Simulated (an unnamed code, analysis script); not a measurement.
**BaCo2As2: energy against the total moment**

Aim: the energy of BaCo2As2 as its total moment is fixed at a series of values, and its answer to a field.

Calculated with the unnamed code; PBE, PAW set soft_2.

### Step 1. The structure

The structure is tetragonal, space group I4/mmm (No. 139). The conventional cell has a = 4.002 Å, b = 4.002 Å, c = 12.391 Å, α = 90.00°, β = 90.00°, γ = 90.00°. Ba has 8 As at 3.43 Å and 8 Co at 3.69 Å nearest. Co has 4 As at 2.31 Å and 4 Co at 2.83 Å and 4 Ba at 3.69 Å nearest. Nearest to As lie 4 Co at 2.31 Å and 4 Ba at 3.43 Å. Farther neighbours are not listed.

The cell comes from the Materials Project, a database of computed structures, and the real compound, where it exists, may take another one.

The cell of this run holds 5 atoms, 2 of them with a starting moment; values «a cell» refer to the cell of the run in question.

### Step 2. Starting state

A collinear run comes first: it shows whether moments survive, and how large they are.

The input, input.yaml:

```yaml
crystal:
  lattice:
    - [-2.0009678431, 2.0009678431, 6.1956056272]
    - [2.0009678431, -2.0009678431, 6.1956056272]
    - [2.0009678431, 2.0009678431, -6.1956056272]
  atoms:
    - { symbol: Ba, position: [0.0, 0.0, 0.0] }
    - { symbol: Co, position: [0.75, 0.25, 0.5], spin: 2.0 }
    - { symbol: Co, position: [0.25, 0.75, 0.5], spin: 2.0 }
    - { symbol: As, position: [0.65708188, 0.65708188, 0.0] }
    - { symbol: As, position: [0.34291812, 0.34291812, 0.0] }
magnetization:
  spin_polarized: true
kpoints:
  mp_grid: { grid: [12, 12, 12] }
hamiltonian:
  xc: pbe
scf:
  occupations: { method: fermi_dirac, width: 0.05 }
  max_iter: 120
  convergence: { dr2_threshold: 1.0e-08 }
output:
  write_density: true
  write_potential: true
  elf: true
  volumetric_format: npy
```

The run is started by

```
$ dft run input.yaml --threads 1 --pin off --max-ram 2560MiB --backend cpu --events-out ev --progress --plain --runs-dir out
```

Numbers of over 12 decimals in the logs are rounded to 6 here.

The log of the run:

```text
basis.fft_grid_basis auto: the FFT boxes are laid along the combinations [[1, -1, 0], [0, 1, 0], [1, 0, 1]] of the cell's own vectors, 5.660, 6.811 and 4.002 Å long. The dense box has 40×48×27 points. Along the cell's own vectors, as sized, it would have 48×48×48, 2.13 times as many. Of the 16 symmetry operations that the crystal satisfies within crystal.symmetry.tolerance (time reversal apart; of a slab, those that  [...]
Engine: dft, aarch64-unknown-linux-gnu
Pseudopotentials: kind: paw
Pseudopotential: Ba, paw, valence charge 10, recommended cutoff 420 eV (normal), Ba.paw
Pseudopotential: Co, paw, valence charge 17, recommended cutoff 420 eV (normal), Co.paw
Pseudopotential: As, paw, valence charge 15, recommended cutoff 420 eV (normal), As.paw
Functional definition: PBE
  parameter kappa = 0.804
  parameter beta = 0.066725
  exchange = pbe_x(kappa = kappa, mu = beta*pi^2/3)
  correlation = pbe_c(beta = beta)
Crystal: 5 atoms, lattice volume = 99.226 Å³
Basis set: ecut = 420 eV, 1953 PW (Γ), FFT grids on a1−a2, a2, a1+a3
Bands: 47, of which v1, the nominal top of the filled ones, is band 37 counted from 1 (36 counted from 0)
Symmetry: 16 space group operations
Space group: I4/mmm (ITA 139), of the structure as read, at distance tolerance 4.6e-5 Å
Magnetic group: BNS 139.531 (UNI 1191), of the structure as read, at distance tolerance 4.6e-5 Å
k-points: 163 of 1728
Non-local potential: Ba, projectors of the file, l = 0: 3, l = 1: 2, l = 2: 2, l = 3: 2
Non-local potential: Co, projectors of the file, l = 0: 3, l = 1: 2, l = 2: 3, l = 3: 1
Non-local potential: As, projectors of the file, l = 0: 2, l = 1: 2, l = 2: 3, l = 3: 1
PAW form: soft (Blöchl's): semilocal exchange-correlation on the pseudo side does not see the compensation charge
PAW one-centre angular grid: Ba, 194 points (default); XC on 64 Gauss nodes
PAW one-centre angular grid: Co, 590 points (default); XC on 64 Gauss nodes
PAW one-centre angular grid: As, 590 points (default); XC on 64 Gauss nodes
Initial density: superposition of atomic densities (chi_scale 0.1, normalization cell, long waves kept (reshape's long-wave potential 0.02 eV rms))
Starting moments: Σ|m| = 4 μB on 2 of 5 sites
Initial wavefunctions: pseudopotential atomic-orbital guess
Functional: x = pbe(κ = 0.804, μ = 0.219515), c = pbe(β = 0.066725)
SCF iter   1: F=—  HF=-25915.952447 eV  |F-HF|=—  |Δ(HF+E_count)|=         —  Δρ=6.96e-2 (↑6.96e-2 ↓4.18e-2)  dr2=6.41e0  dr2_m=2.37e0  M=2.093 μB ∫|m|=2.392 μB  β_m=0.30  ethr=3.10e-3  ⟨swp⟩=8.9  Hψ=74918  notcnv=0  defer=119
Mixer restart at iter 1: flushing history
preconditioner: auto → Kerker (q_TF=auto, 2.598 Å⁻¹)  [metal: Δε(μ)=0.003 eV  Ē_g=8.212 eV  σ=0.050 eV  W_gap=0.01  n_scr=32 (ndim 8)  ℏωp=22.4 eV  f_vac=0.000  D(μ)=5.73/eV (n_scr^D=54)]
spin=Collinear: Kerker preconditioning applied to the charge; magnetization (m = ρ↑ − ρ↓) channel mixes plain (no charge-response kernel on spin).
SCF iter   2: F=—  HF=-25915.309299 eV  |F-HF|=—  |Δ(HF+E_count)|=   6.43e-1  Δρ=5.87e-2 (↑4.66e-2 ↓5.87e-2)  dr2=2.50e0  dr2_m=2.28e0  M=1.714 μB ∫|m|=1.976 μB  β_m=0.65  ethr=3.10e-3  ⟨swp⟩=3.0  Hψ=21393  notcnv=0  defer=628
SCF iter   3: F=—  HF=-25917.173271 eV  |F-HF|=—  |Δ(HF+E_count)|=    1.86e0  Δρ=3.35e-2 (↑3.35e-2 ↓2.39e-2)  dr2=3.84e-1  dr2_m=6.70e-1  M=1.269 μB ∫|m|=1.465 μB  β_m=0.82  ethr=3.10e-3  ⟨swp⟩=3.1  Hψ=25136  notcnv=0  defer=631
SCF iter   4: F=—  HF=-25917.490349 eV  |F-HF|=—  |Δ(HF+E_count)|=   3.17e-1  Δρ=2.62e-2 (↑2.62e-2 ↓1.87e-2)  dr2=1.68e0  dr2_m=1.44e-2  M=1.099 μB ∫|m|=1.184 μB  β_m=0.68  ethr=5.19e-4  ⟨swp⟩=3.2  Hψ=35023  notcnv=0  defer=612
SCF iter   5: F=—  HF=-25917.212006 eV  |F-HF|=—  |Δ(HF+E_count)|=   2.78e-1  Δρ=3.15e-3 (↑3.15e-3 ↓2.89e-3)  dr2=4.53e-2  dr2_m=4.22e-3  M=1.127 μB ∫|m|=1.233 μB  β_m=0.69  ethr=5.19e-4  ⟨swp⟩=3.0  Hψ=31947  notcnv=0  defer=612
SCF iter   6: F=—  HF=-25917.208624 eV  |F-HF|=—  |Δ(HF+E_count)|=   3.38e-3  Δρ=4.81e-3 (↑4.81e-3 ↓1.78e-3)  dr2=2.19e-2  dr2_m=2.66e-3  M=1.118 μB ∫|m|=1.222 μB  β_m=0.85  ethr=6.12e-5  ⟨swp⟩=2.1  Hψ=32233  notcnv=0  defer=599
SCF iter   7: F=—  HF=-25917.210763 eV  |F-HF|=—  |Δ(HF+E_count)|=   2.14e-3  Δρ=2.34e-3 (↑1.25e-3 ↓2.34e-3)  dr2=9.62e-3  dr2_m=3.10e-4  M=1.105 μB ∫|m|=1.203 μB  β_m=0.79  ethr=2.96e-5  ⟨swp⟩=2.0  Hψ=28137  notcnv=0  defer=599
SCF iter   8: F=—  HF=-25917.210230 eV  |F-HF|=—  |Δ(HF+E_count)|=   5.33e-4  Δρ=4.53e-4 (↑4.53e-4 ↓1.49e-4)  dr2=3.48e-4  dr2_m=4.40e-5  M=1.110 μB ∫|m|=1.209 μB  β_m=0.89  ethr=1.30e-5  ⟨swp⟩=2.0  Hψ=26896  notcnv=0  defer=599
SCF iter   9: F=—  HF=-25917.210279 eV  |F-HF|=—  |Δ(HF+E_count)|=   4.94e-5  Δρ=4.15e-4 (↑9.46e-5 ↓4.15e-4)  dr2=2.25e-4  dr2_m=2.68e-5  M=1.111 μB ∫|m|=1.211 μB  β_m=0.92  ethr=4.70e-7  ⟨swp⟩=2.0  Hψ=24773  notcnv=0  defer=599
SCF iter  10: F=—  HF=-25917.210282 eV  |F-HF|=—  |Δ(HF+E_count)|=   2.83e-6  Δρ=1.72e-4 (↑4.50e-5 ↓1.72e-4)  dr2=2.43e-5  dr2_m=9.16e-6  M=1.110 μB ∫|m|=1.210 μB  β_m=0.96  ethr=3.04e-7  ⟨swp⟩=2.0  Hψ=17666  notcnv=0  defer=599
SCF iter  11: F=—  HF=-25917.210282 eV  |F-HF|=—  |Δ(HF+E_count)|=   3.82e-7  Δρ=4.53e-5 (↑9.63e-6 ↓4.53e-5)  dr2=1.96e-6  dr2_m=4.45e-7  M=1.109 μB ∫|m|=1.209 μB  β_m=0.98  ethr=3.28e-8  ⟨swp⟩=2.0  Hψ=22082  notcnv=0  defer=599
SCF iter  12: F=—  HF=-25917.210282 eV  |F-HF|=—  |Δ(HF+E_count)|=   1.16e-7  Δρ=1.03e-5 (↑1.03e-5 ↓9.75e-6)  dr2=5.53e-7  dr2_m=2.80e-10  M=1.109 μB ∫|m|=1.209 μB  β_m=0.99  ethr=2.65e-9  ⟨swp⟩=2.0  Hψ=23568  notcnv=0  defer=599
SCF iter  13: F=—  HF=-25917.210282 eV  |F-HF|=—  |Δ(HF+E_count)|=   1.48e-8  Δρ=8.41e-6 (↑6.52e-6 ↓8.41e-6)  dr2=2.31e-7  dr2_m=9.08e-10  M=1.109 μB ∫|m|=1.209 μB  β_m=0.99  ethr=7.48e-10  ⟨swp⟩=1.4  Hψ=15704  notcnv=0  defer=599
SCF iter  14: F=—  HF=-25917.210282 eV  |F-HF|=—  |Δ(HF+E_count)|=   1.59e-8  Δρ=4.62e-7 (↑4.16e-7 ↓4.62e-7)  dr2=9.10e-10  dr2_m=3.53e-11  M=1.109 μB ∫|m|=1.209 μB  β_m=0.90  ethr=3.13e-10  ⟨swp⟩=2.0  Hψ=21677  notcnv=0  defer=599
SCF iter  15: F=—  HF=-25917.210282 eV  |F-HF|=—  |Δ(HF+E_count)|=   1.60e-9  Δρ=2.08e-6 (↑1.88e-6 ↓2.08e-6)  dr2=1.51e-8  dr2_m=1.29e-11  M=1.109 μB ∫|m|=1.209 μB  β_m=0.90  ethr=1.23e-12  ⟨swp⟩=2.9  Hψ=28407  notcnv=0  defer=599
SCF iter  16: F=-25917.210282 eV  HF=-25917.210282 eV  |F-HF|=1.06e-10  |Δ(HF+E_count)|=   1.18e-9  Δρ=1.58e-7 (↑1.46e-7 ↓1.58e-7)  dr2=1.65e-10  dr2_m=1.98e-13  M=1.109 μB ∫|m|=1.209 μB  ethr=1.23e-12  ⟨swp⟩=11.1  Hψ=61316  notcnv=0
SCF 1 converged in 16 iterations: F = -25917.210282 eV  dr2 = 1.65e-10
  greatest PAW one-centre occupation: 1.001 electrons in one spin orbital (limit 2), on the Co atom at site 2 (counted from 0), in its partial waves of l = 1
SCF converged after 16 iterations
Magnetization: 1.1093 μB (37.5546 up, 36.4454 down)
Absolute magnetization: 1.2098 μB (∫|ρ↑−ρ↓|, with the PAW one-centre terms)
Spin contamination: 0.0320 ħ² per cell (⟨S²⟩ above its minimum at these occupations)
Per-site moments (μB) at R_I (Å): [(0.013133, 1.416765), (0.538966, 0.952287), (0.538966, 0.952287), (0.000113438, 0.952287), (0.000113438, 0.952287)]
Free energy (F): -25917.210282 eV
Harris-Foulkes:  -25917.210282 eV  (|F-HF|=1.06e-10)
Internal energy: -25917.183319 eV  (E = F + TS)
E sigma→0 (E₀):  -25917.196801 eV
Entropy (-TS):   -0.026963 eV (-5.393 meV/atom)
Fermi energy:    12.787014 eV
--- Per-component energies (eV) ---
  E_band       = -1089.728299
  E_kinetic    = 1288.982087
  E_local      = -13907.750708  (includes V_loc(G=0)·N_el)
  E_nonlocal   = -364.712735
  E_hartree    = 6582.558013
  E_xc         = -646.290967
  E_vxc        = -707.155307  (∫ρ·V_xc dr)
  E_paw        = -11935.175019  (= ΣΔE_a)
  E_vpaw       = -564.209372  (= ΣTr[D̂ρ^β])
  E_aug_tail   = 0.000217  (compensation charges beyond the density's cutoff)
  E_ewald      = -6934.794207
  E_smearing   = -0.026963  (= −TS)
  E_closure    = -0.000000  (closes the sum)
  Σ components = -25917.210282   (vs F -25917.210282, Δ=0.00e0)
--- Band table (eV; the first three rows and the last of 326) ---
  k-point 0 ↑: bands = [... 33 lower, 11.6225, 11.9072, 11.9221, 11.9221, 13.0616, 14.9280, 14.9280, 15.5527, ... 6 higher]
  k-point 1 ↑: bands = [... 33 lower, 11.5599, 11.6463, 11.8292, 12.1475, 13.1007, 14.2603, 15.0496, 15.3042, ... 6 higher]
  k-point 2 ↑: bands = [... 33 lower, 11.4694, 11.5082, 11.6037, 12.2629, 13.1244, 13.5861, 14.8912, 15.4318, ... 6 higher]
  k-point 162 ↓: bands = [... 33 lower, 12.2909, 12.4176, 12.4176, 12.8000, 12.9694, 13.7154, 14.9291, 14.9291, ... 6 higher]
```

Run time: 3.6 min. Hardware: 1 thread of Arm Neoverse V1, shared host; peak memory 1.1 GiB.

Spin moment in the atom's sphere by atom:

```csv
atom,spin moment in the atom's sphere (μB)
Ba1,0.013
Co2,0.539
Co3,0.539
As4,0.000
As5,0.000
```

Tables count atoms from 1; parts of the log count from 0.

The run ends ferromagnetic, with a net moment of 1.11 μB a cell. Only this order was typed.

Spin density in the ac plane of the conventional cell at fractional y = 0.000, with atoms of Ba and Co and As within 0.2 Å of it.

Ten even steps from '0' (0.0 e/Å³) to '9' (1.3 e/Å³), each cell a mean:
```
00000000000000
00000000000000
00000000000000
00000000000000
00000000000000
00000169300000
00000035200000
00000000000000
00000000000000
00000000000000
00000000000000
00000000000000
00000000000000
00000000000000
00000000000000
00000000000000
00000000000000
00000169300000
00000035200000
00000000000000
00000000000000
00000000000000
00000000000000
00000000000000
```
Columns run along a (4.0 Å), rows up along c (12.4 Å), edges of the conventional cell, whose origin can differ from the input's. Atoms in or near the plane, at fractional coordinates: Ba at (0.00, 0.00), Co at (0.50, 0.75), Co at (0.50, 0.25), As at (0.00, 0.66), As at (0.00, 0.34).

Valence density in the ac plane of the conventional cell at fractional y = 0.000, with atoms of Ba and Co and As within 0.2 Å of it. It is the smooth field of the valence electrons, not physical close to the nuclei.

Ten steps, logarithmic in the rise over the least value, from '_' (0 e/Å³) to '@' (34 e/Å³), each cell a mean:
```
::----::..__________..----::
::::::..______________..::::
____________________________
______________..____________
________..::==++--::________
______..--**@@@@%%==::..____
--::::..::++%%%%##==::..::--
%%##==::..::::--::....::++##
%%##==::..________....::++%%
==--::..______________..::--
..________________________..
____________________________
____________________________
......__________________....
**==::..____________....--++
@@##==::..............--**%%
##++--::::--==++==::..::==**
::......--**@@@@%%==::......
______..::++%%%%##==..______
__________..::--::..________
____________________________
....____________________....
----::..____________..::::--
..::--::..__________..----::
```
Columns run along a (4.0 Å), rows up along c (12.4 Å), edges of the conventional cell, whose origin can differ from the input's. Atoms in or near the plane, at fractional coordinates: Ba at (0.00, 0.00), Co at (0.50, 0.75), Co at (0.50, 0.25), As at (0.00, 0.66), As at (0.00, 0.34).

ELF in the ac plane of the conventional cell at fractional y = 0.000, with atoms of Ba and Co and As within 0.2 Å of it. It is the smooth field of the valence electrons, not physical close to the nuclei.

Ten even steps from '_' (0.02) to '@' (0.88), each cell a mean:
```
::++@@@@**..______--##@@##--
@@@@%%++::________..--**%%@@
==--::..__..::::....__..::--
______....::::::::::....____
..........::------..........
====--::::++@@@@##--..::--==
++++++==::==##%%**--::++++++
::--++**==::::::::--++**++::
::--**##**==::::--++**##++--
**######++--::..::==**######
####**++::..______..--**####
----::..____________..::::--
====--::..__________..--====
%%%%##**==::____..::++####%%
++**####**==::::--++######++
::--++##++--::::::==****==::
--==**++--::------::==**++--
++++++--::++@@@@##--::==++++
----::....==##%%**--..::----
............::::::..........
______....::::::::::..______
**++==..__........__..::==**
%%%%@@##--________..++%%@@%%
__--%%@@**::______--%%@@**..
```
Columns run along a (4.0 Å), rows up along c (12.4 Å), edges of the conventional cell, whose origin can differ from the input's. Atoms in or near the plane, at fractional coordinates: Ba at (0.00, 0.00), Co at (0.50, 0.75), Co at (0.50, 0.25), As at (0.00, 0.66), As at (0.00, 0.34).

### Step 3. Denser mesh

Levels at the Fermi energy are partly filled, so moments and energy differences can hang on the k-mesh, and the state is solved again on a denser one.

input.yaml, the sections that differ from step 2:

```yaml
crystal:
  lattice:
    - [-2.0009678431, 2.0009678431, 6.1956056272]
    - [2.0009678431, -2.0009678431, 6.1956056272]
    - [2.0009678431, 2.0009678431, -6.1956056272]
  atoms:
    - { symbol: Ba, position: [0.0, 0.0, 0.0] }
    - { symbol: Co, position: [0.75, 0.25, 0.5], spin: 0.54 }
    - { symbol: Co, position: [0.25, 0.75, 0.5], spin: 0.54 }
    - { symbol: As, position: [0.65708188, 0.65708188, 0.0] }
    - { symbol: As, position: [0.34291812, 0.34291812, 0.0] }
kpoints:
  mp_grid: { grid: [14, 14, 14] }
basis:
  ecutwfc: 420.0
checkpoint:
  read: start
  write: ck
  compress: false
  write_wavefunctions: false
  write_every: 100000
# magnetization, hamiltonian, scf: as in step 2
# output: removed
```

The run is started by

```
$ dft run input.yaml --threads 2 --pin off --max-ram 5120MiB --backend cpu --events-out ev --progress --plain --runs-dir out
```

The log of the run:

```text
[...]
Absolute magnetization: 1.2062 μB (∫|ρ↑−ρ↓|, with the PAW one-centre terms)
[...]
Per-site moments (μB) at R_I (Å): [(0.012449, 1.416765), (0.538588, 0.952287), (0.538588, 0.952287), (-0.00022926, 0.952287), (-0.00022926, 0.952287)]
Free energy (F): -25917.211145 eV
[...]
Internal energy: -25917.185452 eV  (E = F + TS)
E sigma→0 (E₀):  -25917.198299 eV
Entropy (-TS):   -0.025693 eV (-5.139 meV/atom)
Fermi energy:    12.781949 eV
[...]
[key lines of the parts left out:]
SCF converged after 8 iterations
Magnetization: 1.1043 μB (37.5521 up, 36.4479 down)
```

Elapsed: 80 s, on 2 threads; peak memory 1.4 GiB.

Spin moment in the atom's sphere by atom:

```csv
atom,spin moment in the atom's sphere (μB)
Ba1,0.012
Co2,0.539
Co3,0.539
As4,0.000
As5,0.000
```

The run ends ferromagnetic, with a net moment of 1.10 μB a cell, against 1.11 μB on the first mesh.

### Step 4. Without spin

The state without spin is the zero of E(M).

input.yaml, the sections that differ from step 3:

```yaml
crystal:
  lattice:
    - [-2.0009678431, 2.0009678431, 6.1956056272]
    - [2.0009678431, -2.0009678431, 6.1956056272]
    - [2.0009678431, 2.0009678431, -6.1956056272]
  atoms:
    - { symbol: Ba, position: [0.0, 0.0, 0.0] }
    - { symbol: Co, position: [0.75, 0.25, 0.5] }
    - { symbol: Co, position: [0.25, 0.75, 0.5] }
    - { symbol: As, position: [0.65708188, 0.65708188, 0.0] }
    - { symbol: As, position: [0.34291812, 0.34291812, 0.0] }
kpoints:
  mp_grid: { grid: [13, 13, 13] }
# hamiltonian, scf, basis: as in step 3
# magnetization: removed
# checkpoint: removed
```

The run is started by

```
$ dft run input.yaml --threads 1 --pin off --max-ram 2560MiB --backend cpu --events-out ev --progress --plain --runs-dir out
```

The log of the run:

```text
[...]
Crystal: 5 atoms, lattice volume = 99.226 Å³
Basis set: ecut = 420 eV, 1953 PW (Γ), FFT grids on a1+a3, a2+a3, a3
Bands: 42, of which v1, the nominal top of the filled ones, is band 37 counted from 1 (36 counted from 0)
Symmetry: 16 space group operations
[...]
k-points: 196 of 2197
[...]
SCF iter   1: F=—  HF=-25917.153204 eV  |F-HF|=—  |Δ(HF+E_count)|=         —  Δρ=5.28e-3  dr2=3.49e-2  ethr=1.77e-3  ⟨swp⟩=6.5  Hψ=35805  notcnv=0
[...]
SCF iter   9: F=-25917.150985 eV  HF=-25917.150985 eV  |F-HF|=6.29e-10  |Δ(HF+E_count)|=  3.89e-10  Δρ=1.79e-6  dr2=3.45e-9  ethr=1.35e-11  ⟨swp⟩=2.2  Hψ=25288  notcnv=0
SCF 1 converged in 9 iterations: F = -25917.150985 eV  dr2 = 3.45e-9
[...]
SCF converged after 9 iterations
Free energy (F): -25917.150985 eV
[...]
Internal energy: -25917.095779 eV  (E = F + TS)
E sigma→0 (E₀):  -25917.123382 eV
Entropy (-TS):   -0.055206 eV (-11.041 meV/atom)
Fermi energy:    12.813424 eV
[...]
```

It took 53 s on 1 thread; peak memory 0.75 GiB.

### Step 5. Without spin, levels printed

input.yaml: that of step 4 with these lines changed.

```diff
@@ -21 +21,3 @@
   ecutwfc: 420.0
+output:
+  eigenvalues: true
```

The log of the run:

```text
[...]
Crystal: 5 atoms, lattice volume = 99.226 Å³
Basis set: ecut = 420 eV, 1953 PW (Γ), FFT grids on a1+a3, a2+a3, a3
Bands: 45, of which v1, the nominal top of the filled ones, is band 37 counted from 1 (36 counted from 0)
Symmetry: 16 space group operations
[...]
k-points: 196 of 2197
[...]
--- Band table (eV; the first three rows and the last of 196) ---
  k-point 0: bands = [... 33 lower, 11.8330, 12.1021, 12.1021, 12.4801, 13.0897, 15.0347, 15.0347, 15.6239, ... 4 higher]
  k-point 1: bands = [... 33 lower, 11.7777, 11.9690, 12.0195, 12.5853, 13.1352, 14.4319, 15.1307, 15.4143, ... 4 higher]
  k-point 2: bands = [... 33 lower, 11.7179, 11.7789, 11.8156, 12.6896, 13.1979, 13.7986, 15.0337, 15.4316, ... 4 higher]
  k-point 195: bands = [... 33 lower, 12.0312, 12.1473, 12.4706, 12.6004, 12.6124, 13.7051, 14.6477, 14.8329, ... 4 higher]
[key lines of the parts left out:]
SCF converged after 9 iterations
Free energy (F): -25917.150985 eV
Fermi energy:    12.813427 eV
```

Elapsed: 60 s, on 1 thread; peak memory 0.79 GiB.

(Part 1 of 2 ends here.)

[Logs and program files are shortened in this print: banners, set-up blocks, solver, clock and traceback lines can be left out without a mark of their own.]

[Logs are printed without paths, hosts, clocks, repeated set-up lines and the standing remarks that a program may print on its own settings, such as how far it seeks lower states.]

[Hosts, paths, dates, database ids (printed as entryN), source tags and the programs' standing remarks are cut or masked in the printed files.]
